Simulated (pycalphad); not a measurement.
Source of the numbers: pycalphad with the COST 507 light-alloy database (1999); pressure 1 atm. No gas phase is included, though pure Mn would boil below 2127 °C. These are 1990s assessments: newer ones move some temperatures and phases. Kinetics are ignored, which matters at the lower temperatures.

Question: How does the equilibrium phase assembly of Cr-95.73Mn (wt.%) change on cooling from 2127 °C to 247 °C?

Answer: 
```csv
T (°C),phases above,phases below
1252.9,LIQUID,BCC_A2 + LIQUID
1251.7,BCC_A2 + LIQUID,BCC_A2
1093.8,BCC_A2,BCC_A2 + CUB_A13
1087.9,BCC_A2 + CUB_A13,CUB_A13
805.6,CUB_A13,CBCC_A12 + CUB_A13
775.8,CBCC_A12 + CUB_A13,CBCC_A12
```
Changes were sought between steps of 40 K, so a narrower field can be missed.

BCC_A2 is bcc; CBCC_A12 is α-Mn; CUB_A13 is β-Mn.
